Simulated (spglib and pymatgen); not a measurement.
```
CELL_PARAMETERS angstrom
      6.87755     0.00000     0.00000
      0.00000     3.52356     0.00000
      0.00000     0.00000     8.31486
ATOMIC_POSITIONS crystal
  Hf 0.03322 0.25000 0.66752
  Hf 0.96678 0.75000 0.33248
  Hf 0.46678 0.75000 0.16752
  Hf 0.53322 0.25000 0.83248
  Nb 0.85817 0.75000 0.94033
  Nb 0.14183 0.25000 0.05967
  Nb 0.64183 0.25000 0.44033
  Nb 0.35817 0.75000 0.55967
  P  0.26202 0.25000 0.35509
  P  0.73798 0.75000 0.64491
  P  0.23798 0.75000 0.85509
  P  0.76202 0.25000 0.14491
```

**Question.** Compute the reciprocal basis b1, b2, b3 (a_i·b_j = 2π δ_ij).

**Answer.** rows in 1/Å:
```
0.9136  0.0000  0.0000
0.0000  1.7832  0.0000
0.0000  0.0000  0.7557
```

Zone volume 1.231 Å⁻³.

**Question.** How many irreducible k-points remain of a Γ-centred 8×12×6 mesh, with time reversal?

**Answer.** 140 of 576.

Coordinates from mp-22637 of the Materials Project (computed, not measured). Analysis: spglib and pymatgen, 0.01 Å.
